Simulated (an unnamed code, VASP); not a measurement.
# Ta2NO2 (Ta2NO2 MXene, 1 layer): VASP beside the unnamed code, part 2 of 2

Aim: how closely do two programs agree when they are given the same cell, functional and k mesh? Of the first pair: The structure shown is the start of the unnamed-code relaxation below; VASP solves that cell, so the two are compared at the walk's first step.

VASP 6.6.1 and the unnamed code.

So far: Starting point; the unnamed code: relaxation, PBE.

### 3. VASP: single point, PBE, start cell, pair 1

Level of this step: PBE; plane waves and PAW (O, Ta_pv, N) (VASP).

The same cell, functional, mesh and smearing now go to VASP, with its own data sets.

Lines of VASP's logs that name or quote its potential files are left out.

The input, INCAR:

```
SYSTEM = Ta2NO2
PREC = Accurate
ENCUT = 520
EDIFF = 1E-06
NELM = 120
ISMEAR = -1
SIGMA = 0.05
LREAL = .FALSE.
ALGO = Normal
GGA = PE
NBANDS = 25
LASPH = .TRUE.
LORBIT = 11
LWAVE = .FALSE.
LCHARG = .FALSE.
ISIF = 2
LDIPOL = .TRUE.
IDIPOL = 3
DIPOL = 0.5 0.5 0.5
LVHAR = .TRUE.
GGA_COMPAT = .FALSE.
NELMDL = -8
KPAR = 2
```

The input, POSCAR:

```
Ta2NO2
1.0
    3.1545800000      0.0000000000      0.0000000000
   -1.5772900000      2.7319460000      0.0000000000
    0.0000000000      0.0000000000     21.9216890000
O Ta N
2 2 1
Direct
    0.3333334553      0.6666669107      0.3877438458
    0.6666667277      0.3333334553      0.6122561542
    0.6666667277      0.3333334553      0.4432200001
    0.3333334553      0.6666669107      0.5567799999
    0.0000000000      0.0000000000      0.4999999772
```

The input, KPOINTS:

```
Automatic mesh
0
Gamma
12 12 1
0 0 0
```

Potentials, in the order of the species: O, Ta_pv and N (PBE family, release 64).

Launch:

```bash
$ mpirun -np 2 vasp_std
```

Numbers of over 12 decimals in the logs are rounded to 6 here.

The program printed:

```text
[banner, memory and clock lines left out]
running    2 mpi-ranks, on    1 nodes
 distrk:  each k-point on    1 cores,    2 groups
 distr:  one band on    1 cores,    1 groups

 POSCAR found type information on POSCAR O TaN
 POSCAR found :  3 types and       5 ions
 LDA part: xc-table for (Slater+PW92), standard interpolation
 POSCAR, INCAR and KPOINTS ok, starting setup
 FFT: planning ... GRIDC
 FFT: planning ... GRID_SOFT
 FFT: planning ... GRID
 WAVECAR not read
 entering main loop
       N       E                     dE             d eps       ncg     rms          rms(c)
DAV:   1     0.341900351340E+03    0.34190E+03   -0.20578E+04  1118   0.131E+03
DAV:   2    -0.241456002649E+02   -0.36605E+03   -0.36090E+03  1203   0.338E+02
DAV:   3    -0.577582712209E+02   -0.33613E+02   -0.33308E+02  1188   0.101E+02
DAV:   4    -0.586876681987E+02   -0.92940E+00   -0.92206E+00  1291   0.170E+01
DAV:   5    -0.587081754056E+02   -0.20507E-01   -0.20488E-01  1236   0.231E+00
DAV:   6    -0.587089009311E+02   -0.72553E-03   -0.72525E-03  1292   0.425E-01
DAV:   7    -0.587089341746E+02   -0.33243E-04   -0.33237E-04  1244   0.829E-02
DAV:   8    -0.587089360042E+02   -0.18296E-05   -0.18293E-05  1108   0.185E-02    0.312E+01
DAV:   9    -0.510283958281E+02    0.76805E+01   -0.52820E+01  1193   0.431E+01    0.138E+01
DAV:  10    -0.506742754118E+02    0.35412E+00   -0.62831E+00  1180   0.143E+01    0.758E+00
DAV:  11    -0.505599008925E+02    0.11437E+00   -0.14785E+00  1360   0.774E+00    0.135E+00
DAV:  12    -0.505289047413E+02    0.30996E-01   -0.21544E-01  1227   0.268E+00    0.366E-01
DAV:  13    -0.505301191385E+02   -0.12144E-02   -0.36992E-02  1281   0.106E+00    0.262E-01
DAV:  14    -0.505294725649E+02    0.64657E-03   -0.34456E-03  1218   0.364E-01    0.942E-02
[...]
DAV:  18    -0.505295372292E+02   -0.15806E-04   -0.14523E-06   835   0.676E-03    0.211E-03
DAV:  19    -0.505295894547E+02   -0.52225E-04   -0.60251E-06   878   0.886E-03    0.337E-03
DAV:  20    -0.505295971108E+02   -0.76561E-05   -0.36464E-07   666   0.357E-03    0.202E-03
DAV:  21    -0.505296018691E+02   -0.47583E-05   -0.10167E-06   678   0.465E-03    0.109E-03
DAV:  22    -0.505296045481E+02   -0.26790E-05   -0.14963E-07   523   0.297E-03    0.103E-03
DAV:  23    -0.505296057614E+02   -0.12133E-05   -0.54203E-08   516   0.142E-03    0.618E-04
DAV:  24    -0.505296086042E+02   -0.28428E-05   -0.30612E-07   579   0.207E-03    0.601E-04
DAV:  25    -0.505296090114E+02   -0.40721E-06   -0.45737E-08   514   0.147E-03
   1 F= -.50529609E+02 E0= -.50523305E+02  d E =-.126072E-01
```

OUTCAR, selected parts (step 3):

```text
ion  position               nearest neighbor table
   1  0.333  0.667  0.388-   3 2.19   3 2.19   3 2.19
   2  0.667  0.333  0.612-   4 2.19   4 2.19   4 2.19
   3  0.667  0.333  0.443-   1 2.19   1 2.19   1 2.19   5 2.21   5 2.21   5 2.21   4 3.08   4 3.08
                             4 3.08
   4  0.333  0.667  0.557-   2 2.19   2 2.19   2 2.19   5 2.21   5 2.21   5 2.21   3 3.08   3 3.08
                             3 3.08
   5  0.000  0.000  0.500-   3 2.21   3 2.21   3 2.21   4 2.21   4 2.21   4 2.21

  LATTYP: Found a hexagonal cell.
 ALAT       =     3.1545800000
 C/A-ratio  =     6.9491624876

 Subroutine GETGRP returns: Found 12 space group operations
 (whereof 12 operations were pure point group operations)

The static configuration has the point symmetry D_3d.

 Found     19 irreducible k-points:

   k-points           NKPTS =     19   k-points in BZ     NKDIM =     19   number of bands    NBANDS=     25

   dimension x,y,z NGX =    24 NGY =   24 NGZ =  168
   dimension x,y,z NGXF=    48 NGYF=   48 NGZF=  336

   ENCUT  =  520.0 eV  38.22 Ry    6.18 a.u.   5.87  5.87 40.76*2*pi/ulx,y,z

   NELECT =      39.0000    total number of electrons

 k-points in reciprocal lattice and weights: Automatic mesh
   0.00000000  0.00000000  0.00000000       0.007
   0.08333333 -0.00000000  0.00000000       0.042
   0.16666667 -0.00000000  0.00000000       0.042
   0.25000000 -0.00000000  0.00000000       0.042
   0.33333333  0.00000000  0.00000000       0.042
   0.41666667  0.00000000  0.00000000       0.042
   0.50000000 -0.00000000  0.00000000       0.021
   0.08333333  0.08333333  0.00000000       0.042
   0.16666667  0.08333333  0.00000000       0.083
[...]
0.33333333  0.25000000  0.00000000       0.083
   0.33333333  0.33333333  0.00000000       0.014

 dipolmoment           0.000000      0.000000      0.000002 electrons x Angstroem

 average (electrostatic) potential at core
       1 -78.3956       2 -78.3956       3 -46.8176       4 -46.8176       5 -73.0934

 E-fermi :  -2.1192

 k-point     1 :       0.0000    0.0000    0.0000
  band No.  band energies     occupation
    ...
     17      -5.4981      2.00000
     18      -5.4981      2.00000
     19      -3.1825      2.00000
     20      -3.1825      2.00000
     21      -2.6790      1.99997
     22      -0.9716      0.00000
     23      -0.9716      0.00000
     24      -0.6475      0.00000
     25      -0.0369      0.00000

 k-point     2 :       0.0833   -0.0000    0.0000
  band No.  band energies     occupation
    ...
     17      -5.6959      2.00000
     18      -5.5284      2.00000
     19      -3.2594      2.00000
     20      -2.9302      2.00000
     21      -2.5559      1.99968
     22      -0.9286      0.00000
     23      -0.8675      0.00000
     24      -0.5529      0.00000
     25       0.1107      0.00000

 k-point     3 :       0.1667   -0.0000    0.0000
  band No.  band energies     occupation
    ...
     17      -6.0270      2.00000
     18      -5.5001      2.00000
     19      -3.6468      2.00000
     20      -2.4012      1.99292
     21      -2.1565      1.35630
     22      -0.8896      0.00000
     23      -0.5298      0.00000
     24      -0.2781      0.00000
     25       0.1048      0.00000

  Total       -5.3459026     -5.3459010     -9.2547941      0.0000000      0.0000000      0.0000000
  in kB      -45.3360793    -45.3360654    -78.4855445      0.0000000      0.0000000      0.0000000
  external PRESSURE =     -56.3858964 kB  Pullay stress =       0.0000000 kB

  energy-cutoff  :      520.00
  volume of cell :      188.92
      direct lattice vectors                 reciprocal lattice vectors
     3.154580000  0.000000000  0.000000000     0.316999410  0.183019723  0.000000000
    -1.577290000  2.731946000  0.000000000     0.000000000  0.366039446  0.000000000
     0.000000000  0.000000000 21.921689000     0.000000000  0.000000000  0.045616923

 POSITION                                       TOTAL-FORCE (eV/Angst)
 -----------------------------------------------------------------------------------
     -0.00000      1.82130      8.50000         0.000000      0.000000      2.177905
      1.57729      0.91065     13.42169        -0.000000     -0.000000     -2.177905
      1.57729      0.91065      9.71613        -0.000000      0.000000     -0.614890
     -0.00000      1.82130     12.20556         0.000000     -0.000000      0.614890
      0.00000      0.00000     10.96084         0.000000     -0.000000      0.000000
 -----------------------------------------------------------------------------------
    total drift:                                0.000000     -0.001368      0.000634

  FREE ENERGIE OF THE ION-ELECTRON SYSTEM (eV)
  ---------------------------------------------------
  free  energy   TOTEN  =       -50.5296090114 eV

  energy  without entropy=      -50.5170017914  energy(sigma->0) =      -50.52330540

 vacuum level on the upper side and lower side of the slab         3.858         3.858

 total charge
# of ion       s       p       d       tot
------------------------------------------
    1        1.572   3.372   0.000   4.944
    2        1.572   3.372   0.000   4.944
    3        0.272   6.206   2.248   8.725
    4        0.272   6.206   2.248   8.725
    5        1.235   2.512   0.000   3.747
--------------------------------------------------
tot          4.922  21.668   4.496  31.086

[... 3 further parts left out ...]
```

### 4. Comparison

Known differences besides the potentials themselves: the data sets hold 43 valence electrons in the unnamed code (on its default PAW (the set named soft_2) files) and 39 in VASP; the cutoff is 420 eV in the unnamed code and 520 eV in VASP. Total energies have different zeros and are not compared.

Forces (eV/Å; atoms numbered as in POSCAR):

| atom | unnamed code x, y, z | VASP x, y, z |
| --- | --- | --- |
| O1 | 0.000, 0.000, 2.223 | 0.000, 0.000, 2.178 |
| O2 | 0.000, 0.000, -2.223 | 0.000, 0.000, -2.178 |
| Ta3 | 0.000, 0.000, -0.616 | 0.000, 0.000, -0.615 |
| Ta4 | 0.000, 0.000, 0.616 | 0.000, 0.000, 0.615 |
| N5 | 0.000, 0.000, 0.000 | 0.000, 0.000, 0.000 |

The forces differ by 16 meV/Å r.m.s., which is 2.0 % of the r.m.s. force of 0.826 eV/Å (both taken over all components). Where the cell holds vacuum, a pressure given here is an average over it and none of the material.

### 5. The unnamed code: relaxation, PBE

This run makes the geometry at which the two programs are then compared.

The structure compared here is the end of the unnamed-code relaxation.

This is the run of step 2 again, met here at its other cell.

### 6. VASP: single point, PBE, cell relaxed in part, pair 2

The same cell, functional, mesh and smearing now go to VASP, with its own data sets.

INCAR: that of step 3 with these lines changed.

```diff
@@ -2,3 +2,3 @@
 PREC = Accurate
-ENCUT = 520
+ENCUT = 600
 EDIFF = 1E-06
```

The input, POSCAR:

```
Ta2NO2
1.0
    3.1360860454      0.0000000000      0.0000000000
   -1.5680430227      2.7159301838      0.0000000000
    0.0000000000      0.0000000000     21.9216887741
O Ta N
2 2 1
Direct
    0.3333333333      0.6666666667      0.3963134816
    0.6666666667      0.3333333333      0.6036865172
    0.6666666667      0.3333333333      0.4456577187
    0.3333333333      0.6666666667      0.5543422819
    0.0000000000      0.0000000000      0.5000000006
```

KPOINTS is that of step 3.

Launch:

```bash
$ mpirun -np 2 vasp_std
```

The program printed:

```text
[... set-up lines as in an earlier step ...]
 entering main loop
       N       E                     dE             d eps       ncg     rms          rms(c)
DAV:   1     0.374735945818E+03    0.37474E+03   -0.21824E+04  1102   0.147E+03
DAV:   2    -0.232706873791E+02   -0.39801E+03   -0.39192E+03  1189   0.363E+02
DAV:   3    -0.581842357539E+02   -0.34914E+02   -0.34662E+02  1219   0.106E+02
DAV:   4    -0.590066363202E+02   -0.82240E+00   -0.80952E+00  1268   0.174E+01
[...]
DAV:  24    -0.509528085298E+02   -0.23563E-05   -0.20973E-07   538   0.192E-03    0.506E-04
DAV:  25    -0.509528104037E+02   -0.18738E-05   -0.12671E-07   535   0.202E-03    0.185E-04
DAV:  26    -0.509528107597E+02   -0.35606E-06   -0.41020E-08   511   0.763E-04
   1 F= -.50952811E+02 E0= -.50944791E+02  d E =-.160400E-01
```

OUTCAR, selected parts (step 6):

```text
  Total        0.2211513      0.2211513      0.1131922      0.0000000      0.0000000      0.0000000
  in kB        1.8976650      1.8976650      0.9712849      0.0000000      0.0000000      0.0000000
  external PRESSURE =       1.5888716 kB  Pullay stress =       0.0000000 kB

 POSITION                                       TOTAL-FORCE (eV/Angst)
 -----------------------------------------------------------------------------------
     -0.00000      1.81062      8.68786         0.000000      0.000000     -0.044872
      1.56804      0.90531     13.23383        -0.000000     -0.000000      0.044872
      1.56804      0.90531      9.76957         0.000000     -0.000000     -0.013077
     -0.00000      1.81062     12.15212        -0.000000      0.000000      0.013077
      0.00000      0.00000     10.96084        -0.000000      0.000000      0.000000
 -----------------------------------------------------------------------------------
    total drift:                               -0.000000      0.000000      0.000012

  FREE ENERGIE OF THE ION-ELECTRON SYSTEM (eV)
  ---------------------------------------------------
  free  energy   TOTEN  =       -50.9528107597 eV

  energy  without entropy=      -50.9367708053  energy(sigma->0) =      -50.94479078

[... 1 part as in an earlier step ...]

[... 2 further parts left out ...]
[key lines of the parts left out:]
E-fermi :  -1.5620
```

### 7. Comparison

What differs besides the data sets and the points named for the pairs above, as far as they apply: the data sets hold 43 valence electrons in the unnamed code (on its default PAW (the set named soft_2) files) and 39 in VASP; the cutoff is 420 eV in the unnamed code and 600 eV in VASP; the unnamed code's pressure holds a Pulay correction, VASP's none. Total energies have different zeros and are not compared.

Compared:

```csv
quantity,unnamed code,VASP,difference
pressure (GPa),-0.03,0.16,-0.18
"work function, lower of the two faces (eV)",5.21,5.25,-0.04
"work function, higher of the two faces (eV)",5.21,5.25,-0.04
```

The largest component of a force difference here is 48 meV/Å. Where the cell holds vacuum, a pressure given here is an average over it and none of the material.

### 8. Results

- r.m.s. force difference (single point, PBE, start cell, pair 1): 2.0 % of the r.m.s. force
- r.m.s. force difference (single point, PBE, cell relaxed in part, pair 2): 18 meV/Å

The r.m.s. force difference is 18 meV/Å (single point, PBE, cell relaxed in part, pair 2), beyond the 12 meV/Å picked in this series as the mark of a large difference. The data sets hold unlike numbers of valence electrons (43 in the unnamed code and 39 in VASP), so part of the differences may come from the potentials. What causes the difference of the single point, PBE, cell relaxed in part, pair 2 pair stays open here. Such differences can come from data sets, numerical settings and the points named under the comparisons, not from the functional's error against experiment.

[Lines on the potential files, build, host, timing and source positions are cut from VASP's logs without a mark.]

[Logs are printed without paths, hosts, clocks, repeated set-up lines and the standing remarks that a program may print on its own settings, such as how far it seeks lower states.]

[Hosts, paths, dates, database ids (printed as entryN), source tags and the programs' standing remarks are cut or masked in the printed files.]

[VASP runs that did not converge can be left out without a line of their own.]
